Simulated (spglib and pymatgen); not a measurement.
Space group Pnma (No. 62); a = 12.2101 Å, b = 4.3785 Å, c = 12.0003 Å, α = β = γ = 90.00°

```tsv
atom	site	symmetry	x	y	z
Sm	4c	.m.	0.0165	0.2500	0.8121
Sm	4c	.m.	0.1958	0.2500	0.5017
Te	4c	.m.	0.4571	0.2500	0.1241
Te	4c	.m.	0.1181	0.2500	0.0562
Te	4c	.m.	0.2247	0.7500	0.3043
```

Task: List all atoms of the conventional cell.

Result: 20 atoms, in fractional coordinates:

```
atom       x       y       z
----  ------  ------  ------
Sm    0.0165  0.2500  0.8121
Sm    0.4835  0.7500  0.3121
Sm    0.5165  0.2500  0.6879
Sm    0.9835  0.7500  0.1879
Sm    0.1958  0.2500  0.5017
Sm    0.3042  0.7500  0.0017
Sm    0.6958  0.2500  0.9983
Sm    0.8042  0.7500  0.4983
Te    0.0429  0.7500  0.6241
Te    0.4571  0.2500  0.1241
Te    0.5429  0.7500  0.8759
Te    0.9571  0.2500  0.3759
Te    0.1181  0.2500  0.0562
Te    0.3819  0.7500  0.5562
Te    0.6181  0.2500  0.4438
Te    0.8819  0.7500  0.9438
Te    0.2247  0.7500  0.3043
Te    0.2753  0.2500  0.8043
Te    0.7247  0.7500  0.1957
Te    0.7753  0.2500  0.6957
```

Coordinates from mp-1106376 of the Materials Project (computed, not measured). Analysis: spglib and pymatgen, 0.01 Å.
